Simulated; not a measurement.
## k-point convergence of GW for MoSO (2H monolayer (Janus))

Wanted: mesh convergence of the gap correction in MoSO (2H monolayer (Janus)).

Calculated with an electronic-structure code; G0W0 on PBE, plane waves, PAW; PAW set soft_1.

## (1) The starting structure

The cell holds 3 atoms: 1 Mo, 1 O and 1 S. Cell: a = 3.000 Å, b = 3.000 Å, c = 28.800 Å, α = 90.0°, β = 90.0°, γ = 120.0°. Vacuum lies along c.

The structure was relaxed with PBE. The runs that relaxed it are not among those shown. The Coulomb interaction is cut off across the vacuum.

## (2) The 3×3×1 mesh

Now the one-shot GW correction: screening in the RPA, then the self-energy of the levels asked for. This step takes PAW set soft_1 files.

File input.yaml:

```yaml
crystal:
  lattice:
    - [3.0000149636, 0.0, 0.0]
    - [-1.5000074818, 2.5980891702, 0.0]
    - [0.0, 0.0, 28.8]
  atoms:
    - { symbol: Mo, position: [0.3333333333, 0.6666666667, 0.5083329186] }
    - { symbol: O, position: [0.6666666667, 0.3333333333, 0.5482210235] }
    - { symbol: S, position: [0.6666666667, 0.3333333333, 0.4517789765] }
  periodic: [true, true, false]
kpoints:
  mp_grid: { grid: [3, 3, 1] }
hamiltonian:
  xc: pbe
  pseudopotentials: { kind: paw, paw: { folder: soft_1 } }
scf:
  occupations: { method: fixed }
gw:
  n_empty_bands: 202
  ecut_chi: 54.0
  qp_bands: [v2, c2]
  qp_kpoints: band_edges
  screening: { model: contour_deformation }
```

Command:

```bash
$ dft run input.yaml --threads 4 --pin off --max-ram 17510MiB --backend cpu --events-out ev --progress --plain --runs-dir out
```

Numbers of over 12 decimals in the logs are rounded to 6 here.

What it wrote:

```text
Engine: dft, aarch64-unknown-linux-gnu
Pseudopotentials: kind: paw
Pseudopotential: Mo, paw, valence charge 14, recommended cutoff 420 eV (normal), soft_1/Mo.paw
Pseudopotential: O, paw, valence charge 6, recommended cutoff 420 eV (normal), soft_1/O.paw
Pseudopotential: S, paw, valence charge 6, recommended cutoff 420 eV (normal), soft_1/S.paw
Functional definition: PBE
  parameter kappa = 0.804
  parameter beta = 0.066725
  exchange = pbe_x(kappa = kappa, mu = beta*pi^2/3)
  correlation = pbe_c(beta = beta)
Crystal: 3 atoms, lattice volume = 224.476 Å³
Basis set: ecut = 420 eV, 4249 PW (Γ)
Bands: 17, of which v1, the nominal top of the filled ones, is band 13 counted from 1 (12 counted from 0)
Symmetry: 6 space group operations
Space group: P3m1 (ITA 156), of the structure as read, at distance tolerance 6.1e-5 Å
k-points: 3 of 9 (time reversal used)
Non-local potential: Mo, projectors of the file, l = 0: 3, l = 1: 2, l = 2: 2, l = 3: 1
Non-local potential: O, projectors of the file, l = 0: 2, l = 1: 2, l = 2: 1
Non-local potential: S, projectors of the file, l = 0: 2, l = 1: 2, l = 2: 1
PAW form: soft (Blöchl's): semilocal exchange-correlation on the pseudo side does not see the compensation charge
PAW one-centre angular grid: Mo, 590 points (default); XC on 64 Gauss nodes
PAW one-centre angular grid: O, 110 points (default); XC on 64 Gauss nodes
PAW one-centre angular grid: S, 110 points (default); XC on 64 Gauss nodes
Initial density: superposition of atomic densities (neutral atoms: chi_scale 0, normalization atom)
Initial wavefunctions: pseudopotential atomic-orbital guess
Functional: x = pbe(κ = 0.804, μ = 0.219515), c = pbe(β = 0.066725)
SCF iter   1: F=—  HF=-6430.211354 eV  |F-HF|=—  |Δ(HF+E_count)|=         —  Δρ=7.05e-2  dr2=1.41e1  ethr=3.10e-3  ⟨swp⟩=8.0  Hψ=352  notcnv=0  defer=6
preconditioner: auto → none  [insulator: Δε(μ)=2.112 eV  Ē_g=10.988 eV  n_scr=16 (ndim 8)  ℏωp=10.5 eV  f_vac=0.774  ε∞_Penn≈1.9]
SCF iter   2: F=—  HF=-6433.783220 eV  |F-HF|=—  |Δ(HF+E_count)|=    3.57e0  Δρ=1.35e-1  dr2=6.65e1  ethr=3.10e-3  ⟨swp⟩=7.7  Hψ=253  notcnv=0  defer=5  recentre
SCF iter   3: F=—  HF=-6427.910475 eV  |F-HF|=—  |Δ(HF+E_count)|=    5.87e0  Δρ=3.30e-2  dr2=5.62e0  ethr=3.10e-3  ⟨swp⟩=5.3  Hψ=205  notcnv=0  defer=4
SCF iter   4: F=—  HF=-6427.188221 eV  |F-HF|=—  |Δ(HF+E_count)|=   7.22e-1  Δρ=1.85e-2  dr2=1.11e0  ethr=3.10e-3  ⟨swp⟩=5.0  Hψ=142  notcnv=0  defer=6
SCF iter   5: F=—  HF=-6427.010153 eV  |F-HF|=—  |Δ(HF+E_count)|=   1.78e-1  Δρ=9.34e-3  dr2=7.83e-2  ethr=3.10e-3  ⟨swp⟩=4.0  Hψ=132  notcnv=0  defer=6
SCF iter   6: F=—  HF=-6427.011041 eV  |F-HF|=—  |Δ(HF+E_count)|=   8.87e-4  Δρ=3.79e-3  dr2=9.68e-2  ethr=3.01e-4  ⟨swp⟩=3.7  Hψ=133  notcnv=0  defer=6
SCF iter   7: F=—  HF=-6426.997163 eV  |F-HF|=—  |Δ(HF+E_count)|=   1.39e-2  Δρ=8.93e-4  dr2=1.83e-3  ethr=3.01e-4  ⟨swp⟩=2.3  Hψ=85  notcnv=0  defer=6
SCF iter   8: F=—  HF=-6426.997955 eV  |F-HF|=—  |Δ(HF+E_count)|=   7.93e-4  Δρ=5.36e-4  dr2=9.04e-4  ethr=7.02e-6  ⟨swp⟩=3.3  Hψ=126  notcnv=0  defer=6
SCF iter   9: F=—  HF=-6426.997737 eV  |F-HF|=—  |Δ(HF+E_count)|=   2.18e-4  Δρ=1.71e-4  dr2=4.64e-5  ethr=3.48e-6  ⟨swp⟩=4.0  Hψ=117  notcnv=0  defer=6
SCF iter  10: F=—  HF=-6426.997722 eV  |F-HF|=—  |Δ(HF+E_count)|=   1.52e-5  Δρ=4.58e-5  dr2=4.08e-6  ethr=1.79e-7  ⟨swp⟩=4.0  Hψ=125  notcnv=0  defer=6
SCF iter  11: F=—  HF=-6426.997720 eV  |F-HF|=—  |Δ(HF+E_count)|=   1.42e-6  Δρ=7.59e-6  dr2=2.11e-7  ethr=1.57e-8  ⟨swp⟩=3.7  Hψ=116  notcnv=0  defer=6
SCF iter  12: F=-6426.997720 eV  HF=-6426.997720 eV  |F-HF|=6.12e-8  |Δ(HF+E_count)|=   2.74e-8  Δρ=2.57e-6  dr2=6.83e-8  ethr=3.85e-10  ⟨swp⟩=13.3  Hψ=338  notcnv=0
SCF 1 converged in 12 iterations: F = -6426.997720 eV  dr2 = 6.83e-8
[...]
NSCF: frozen V_eff on 3 k-points
G₀W₀ screening: q 1/3
[... further progress lines ...]
NSCF: frozen V_eff on 1 k-points
SCF converged after 12 iterations
Free energy (F): -6426.997720 eV
Harris-Foulkes:  -6426.997720 eV  (|F-HF|=6.12e-8)
Internal energy: -6426.997720 eV  (E = F + TS)
E sigma→0 (E₀):  -6426.997720 eV
Fermi energy:    -5.803767 eV
--- Per-component energies (eV) ---
  E_band       = -610.555258
  E_kinetic    = 694.928794
  E_local      = -48305.035239  (includes V_loc(G=0)·N_el)
  E_nonlocal   = 233.786557
  E_hartree    = 23684.967839
  E_xc         = -336.513624
  E_vxc        = -393.506944  (∫ρ·V_xc dr)
  E_paw        = -3981.645771  (= ΣΔE_a)
  E_vpaw       = -210.637981  (= ΣTr[D̂ρ^β])
  E_aug_tail   = 0.000819  (compensation charges beyond the density's cutoff)
  E_ewald      = 21582.512904
  E_smearing   = -0.000000  (= −TS)
  E_closure    = -0.000000  (closes the sum)
  Σ components = -6426.997720   (vs F -6426.997720, Δ=0.00e0)
--- Band table (eV) ---
  k-point 0: bands = [... 9 lower, -9.0796, -8.0239, -8.0239, -5.8038, -3.7575, -3.7575, -3.2094, -3.2094]
  k-point 1: bands = [... 9 lower, -10.5225, -8.6120, -8.2348, -7.1833, -4.0671, -3.8387, -2.8690, -2.0709]
  k-point 2: bands = [... 9 lower, -10.5748, -9.6479, -8.8547, -6.8066, -4.7046, -3.0485, -2.4812, -1.8264]
--- G₀W₀: contour deformation, 7 samples at zero and on the imaginary axis and 1 off it, 9 q-points, 202 empty bands' worth ---
  eigenvalues of the whole cell's RPA ε∞ on this k-mesh (on a slab, of 1 + 4πα/V) = 1.1451, 3.9609, 3.9609; static W/v taken at q = 0 is 0.457976
  bands read: the sum over 215 bands ends inside a degenerate multiplet in 1 slot, whose members it reads at an even weight; the widest, k=0: bands 215 to 216 (counted from 1) at 1/2 each
  gw.qp_kpoints: band_edges: 3 of 3 stored k-points solved, in 1 pass; an edge of the gap read off the rows below is read off those points alone
    ik  band        ε_KS         Σx   Σc(E_QP)       V_xc       Z   E_QP_lin       E_QP  E_QP is
     0    12     -8.0239   -21.2089     2.2206   -19.2027  0.7088    -7.8146    -7.8094  root
     0    13     -5.8038   -21.7439     1.9888   -20.0022  0.6997    -5.5582    -5.5566  root
     0    14     -3.7575   -16.4170    -4.2368   -21.6818  0.6994    -2.6757    -2.7294  root
     0    15     -3.7575   -16.4170    -4.2368   -21.6818  0.6994    -2.6757    -2.7294  root
     1    12     -8.2348   -20.7257     2.6205   -18.1926  0.7021    -8.1473    -8.1475  root
     1    13     -7.1833   -21.3145     2.2772   -19.2012  0.6962    -7.0202    -7.0193  root
     1    14     -4.0671   -14.6377    -4.0986   -19.5718  0.7031    -3.1970    -3.2316  root
     1    15     -3.8387   -16.1266    -4.3273   -21.4439  0.6981    -2.7992    -2.8487  root
     2    12     -8.8547   -22.7722     3.9676   -18.8350  0.6679    -8.8243    -8.8242  root
     2    13     -6.8066   -20.6272     1.4455   -19.4363  0.7068    -6.5539    -6.5521  root
     2    14     -4.7046   -16.0160    -4.1583   -21.1025  0.6974    -3.7284    -3.7764  root
     2    15     -3.0485   -14.1008    -4.4501   -19.4343  0.6951    -2.1319    -2.1651  root
```

Elapsed: 9.9 s, on 4 threads of Arm Neoverse V2, shared host; peak memory 1.1 GiB.

Reading the cycles: dr2 is the Hartree energy of the density residual (eV), the measure of convergence; HF is the Harris–Foulkes estimate of the energy, which meets the free energy F at convergence.

Numbers from this step:

```
bands summed                                 : 215
plane waves in the screening matrix          : 197
q-points in the mesh                         : 9
G0W0 gap on the mesh                         : 1.780 eV
k of the valence top                         : 0, 0, 0
k of the conduction bottom                   : 0.3333, 0.3333, 0
starting gap on the mesh                     : 1.099 eV
Z at the valence top                         : 0.6997
Z at the conduction bottom                   : 0.6974
least direct G0W0 gap on the computed points : 2.776 eV
```

The gap on the mesh goes from 1.10 eV to 1.78 eV, a correction of +0.68 eV. Between the two edge states, bare exchange in place of the xc potential would open the gap by 6.83 eV, and correlation takes back 6.15 eV.

## (3) The 6×6×1 mesh

A second mesh at equal bands and cutoff isolates the sampling error.

Edit input.yaml of step 2 so:

```diff
@@ -11,3 +11,3 @@
 kpoints:
-  mp_grid: { grid: [3, 3, 1] }
+  mp_grid: { grid: [6, 6, 1] }
 hamiltonian:
```

What it wrote:

```text
[...]
Crystal: 3 atoms, lattice volume = 224.476 Å³
Basis set: ecut = 420 eV, 4249 PW (Γ)
Bands: 17, of which v1, the nominal top of the filled ones, is band 13 counted from 1 (12 counted from 0)
[... 1 set-up line left out ...]
[...]
k-points: 7 of 36 (time reversal used)
[...]
SCF iter   1: F=—  HF=-6430.265821 eV  |F-HF|=—  |Δ(HF+E_count)|=         —  Δρ=7.08e-2  dr2=1.43e1  ethr=3.10e-3  ⟨swp⟩=7.7  Hψ=834  notcnv=0  defer=13
[...]
SCF iter  13: F=-6426.993180 eV  HF=-6426.993180 eV  |F-HF|=7.67e-9  |Δ(HF+E_count)|=   3.32e-8  Δρ=1.36e-6  dr2=8.37e-9  ethr=3.85e-10  ⟨swp⟩=10.1  Hψ=805  notcnv=0
SCF 1 converged in 13 iterations: F = -6426.993180 eV  dr2 = 8.37e-9
[...]
NSCF: frozen V_eff on 7 k-points
G₀W₀ screening: q 1/7
[... further progress lines ...]
SCF converged after 13 iterations
Free energy (F): -6426.993180 eV
[...]
0    12     -8.0048   -21.1027     1.9586   -19.2577  0.7166    -7.8920    -7.8912  root
     0    13     -5.7971   -21.3376     1.5341   -19.9978  0.7148    -5.6035    -5.6028  root
     0    14     -3.7557   -16.6887    -3.9109   -21.7103  0.7124    -2.5994    -2.6449  root
     0    15     -3.7557   -16.6887    -3.9109   -21.7103  0.7124    -2.5994    -2.6449  root
     1    12     -8.2978   -20.5684     2.0020   -18.6265  0.7155    -8.2379    -8.2378  root
     1    13     -6.3447   -21.8748     1.8525   -20.2089  0.7114    -6.1588    -6.1581  root
     1    14     -4.0061   -14.4929    -3.8093   -19.2749  0.7227    -3.0003    -3.0334  root
     1    15     -3.7560   -16.2713    -3.6706   -20.9843  0.7107    -2.6715    -2.7135  root
[...]
6    12     -8.8156   -22.7556     3.8755   -18.8000  0.6785    -8.8960    -8.8957  root
     6    13     -6.8360   -20.2551     0.9958   -19.4652  0.7223    -6.6309    -6.6301  root
     6    14     -4.7091   -16.5380    -3.5598   -21.1175  0.7182    -3.6534    -3.6894  root
     6    15     -3.0231   -14.0651    -4.3586   -19.4439  0.7096    -1.9614    -2.0029  root
[key lines of the parts left out:]
Fermi energy:    -5.797092 eV
```

Wall time 34 s (4 threads); peak memory 1.4 GiB.

This step gave:

```
bands summed                                 : 215
plane waves in the screening matrix          : 197
q-points in the mesh                         : 36
G0W0 gap on the mesh                         : 1.913 eV
k of the valence top                         : 0, 0, 0
k of the conduction bottom                   : 0.3333, 0.3333, 0
starting gap on the mesh                     : 1.088 eV
Z at the valence top                         : 0.7148
Z at the conduction bottom                   : 0.7182
least direct G0W0 gap on the computed points : 2.941 eV
```

Against the run with 3×3×1 mesh, 202 empty bands, screening to 54 eV, PAW set soft_1 files, the gap moves by +0.13 eV.

## (4) The 9×9×1 mesh

Edit input.yaml of step 3 so:

```diff
@@ -11,3 +11,3 @@
 kpoints:
-  mp_grid: { grid: [6, 6, 1] }
+  mp_grid: { grid: [9, 9, 1] }
 hamiltonian:
```

What it wrote:

```text
[...]
Crystal: 3 atoms, lattice volume = 224.476 Å³
Basis set: ecut = 420 eV, 4249 PW (Γ)
Bands: 17, of which v1, the nominal top of the filled ones, is band 13 counted from 1 (12 counted from 0)
[... 1 set-up line left out ...]
[...]
k-points: 12 of 81 (time reversal used)
[...]
1    15     -3.7084   -16.6094    -3.6997   -21.3831  0.7099    -2.5908    -2.6344  root
[...]
11    12     -8.8161   -22.7661     3.8771   -18.8013  0.6778    -8.9040    -8.9037  root
    11    13     -6.8374   -20.1950     0.9385   -19.4652  0.7233    -6.6296    -6.6287  root
    11    14     -4.7098   -16.5980    -3.4976   -21.1177  0.7199    -3.6543    -3.6878  root
    11    15     -3.0239   -14.0593    -4.3551   -19.4438  0.7101    -1.9520    -1.9945  root
[key lines of the parts left out:]
SCF converged after 12 iterations
Free energy (F): -6426.992772 eV
Fermi energy:    -5.797384 eV
```

It took 100 s on 4 threads; peak memory 1.4 GiB.

Numbers from this step:

```
bands summed                                 : 215
plane waves in the screening matrix          : 197
G0W0 gap on the mesh                         : 1.916 eV
k of the valence top                         : 0, 0, 0
k of the conduction bottom                   : 0.3333, 0.3333, 0
starting gap on the mesh                     : 1.088 eV
least direct G0W0 gap on the computed points : 2.941 eV
```

Against the run with 6×6×1 mesh, 202 empty bands, screening to 54 eV, PAW set soft_1 files, the gap moves by +0.003 eV.

## (5) The meshes together

Times are wall times on 4 threads of Arm Neoverse V2, shared host, good to a factor of about two.

```csv
mesh,points,irreducible,start (eV),G0W0 (eV),shift (eV),mean of 1 + 4πα/V (set by the cell height),time
3×3×1,9,3,1.099,1.780,+0.681,3.02,9.9 s
6×6×1,36,7,1.088,1.913,+0.825,2.79,34 s
9×9×1,81,12,1.088,1.916,+0.828,2.79,100 s
```

## (6) Outcome

| Quantity | Value |
| --- | --- |
| 3×3×1 | 1.780 eV (shift +0.681) |
| 6×6×1 | 1.913 eV (shift +0.825) |
| 9×9×1 | 1.916 eV (shift +0.828) |
| settings | PBE start, 202 empty bands, 54 eV |

The shift is +0.68 eV on 3×3×1 and +0.83 eV on 9×9×1; the last step moves it by +0.003 eV. The mean of 1 + 4πα/V (set by the cell height) ranges from 2.79 to 3.02 and ends at 2.79. From 9 to 81 points the time grows 10-fold. Bands and cutoff are modest here, so the values stand off the basis limit. The mesh in the plane is coarse for a sheet; gap and any exciton binding can still move on denser ones. The many-body steps are scalar-relativistic: spin-orbit coupling is not in them.

[Paths, hosts, dates, memory and timing lines, banners, echoed tables and standing remarks are left out of the program output.]

[Logs are printed without paths, hosts, clocks, repeated set-up lines and the standing remarks that a program may print on its own settings, such as how far it seeks lower states.]

[Runs of the session that timed out or met a known fault of the program may be left out.]

[Cells called generated may have been cut or substituted from an entry of the Crystallography Open Database or the Materials Project.]

[Hosts, paths, dates, database ids (printed as entryN), source tags and the programs' standing remarks are cut or masked in the printed files.]
